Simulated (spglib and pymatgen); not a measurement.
**Ag₂BiO₃ in Pnna**

Space group Pnna (No. 52); a = 6.135 Å, b = 6.332 Å, c = 9.849 Å, α = β = γ = 90.00°

```csv
atom,site,symmetry,x,y,z
Ag,4d,2..,0.7777,0.2500,0.2500
Ag,4b,-1,0.0000,0.0000,0.5000
Bi,4c,..2,0.2500,0.0000,0.1041
O,8e,1,0.5649,0.1826,0.0620
O,4d,2..,0.1452,0.2500,0.2500
```

### Question
What layers does a cut along (010) meet, and what is the surface unit cell?

### Answer
Surface mesh 6.135 Å × 9.849 Å, angle 90.0°, area 60.43 Å². The stacking repeats (up to a lateral shift) every 6.332 Å. Layers (atoms within 0.1 Å grouped), per mesh:

| layer | height (Å) | atoms | gap to next (Å) |
|---|---|---|---|
| 1 | 0.00 | O2 | 0.43 |
| 2 | 0.43 | Ag2 O2 | 0.43 |
| 3 | 0.85 | O2 | 1.16 |
| 4 | 2.01 | Ag2 Bi2 | 1.16 |
| 5 | 3.17 | O2 | 0.43 |
| 6 | 3.59 | Ag2 O2 | 0.43 |
| 7 | 4.02 | O2 | 1.16 |
| 8 | 5.18 | Ag2 Bi2 | 1.16 |

Coordinates from mp-558712 of the Materials Project (computed, not measured). By spglib and pymatgen, symprec 0.01 Å.
